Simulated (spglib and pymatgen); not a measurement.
# NbNiP in Pnma

Space group Pnma (No. 62); a = 6.1308 Å, b = 3.5888 Å, c = 7.0734 Å, α = β = γ = 90.00°

```
atom  site  symmetry       x       y       z
----  ----  --------  ------  ------  ------
Nb      4c       .m.  0.0206  0.2500  0.8331
Ni      4c       .m.  0.1507  0.2500  0.4315
P       4c       .m.  0.2851  0.2500  0.1203
```

Task: What layers does a cut along (100) meet, and what is the surface unit cell?

Result: Surface mesh 3.589 Å × 7.073 Å, angle 90.0°, area 25.39 Å². The stacking repeats (up to a lateral shift) every 6.131 Å. Layers (atoms within 0.1 Å grouped), per mesh:

```json
[
 {"layer": "1", "height (Å)": "0.00", "atoms": "Nb", "gap to next (Å)": "0.25"},
 {"layer": "2", "height (Å)": "0.25", "atoms": "Nb", "gap to next (Å)": "0.80"},
 {"layer": "3", "height (Å)": "1.05", "atoms": "Ni", "gap to next (Å)": "0.39"},
 {"layer": "4", "height (Å)": "1.44", "atoms": "P", "gap to next (Å)": "0.43"},
 {"layer": "5", "height (Å)": "1.87", "atoms": "P", "gap to next (Å)": "0.39"},
 {"layer": "6", "height (Å)": "2.27", "atoms": "Ni", "gap to next (Å)": "0.80"},
 {"layer": "7", "height (Å)": "3.07", "atoms": "Nb", "gap to next (Å)": "0.25"},
 {"layer": "8", "height (Å)": "3.32", "atoms": "Nb", "gap to next (Å)": "0.80"},
 {"layer": "9", "height (Å)": "4.12", "atoms": "Ni", "gap to next (Å)": "0.39"},
 {"layer": "10", "height (Å)": "4.51", "atoms": "P", "gap to next (Å)": "0.43"},
 {"layer": "11", "height (Å)": "4.94", "atoms": "P", "gap to next (Å)": "0.39"},
 {"layer": "12", "height (Å)": "5.33", "atoms": "Ni", "gap to next (Å)": "0.80"}
]
```

Structure: Materials Project mp-20932, relaxed with DFT. Worked out with spglib and pymatgen to 0.01 Å.
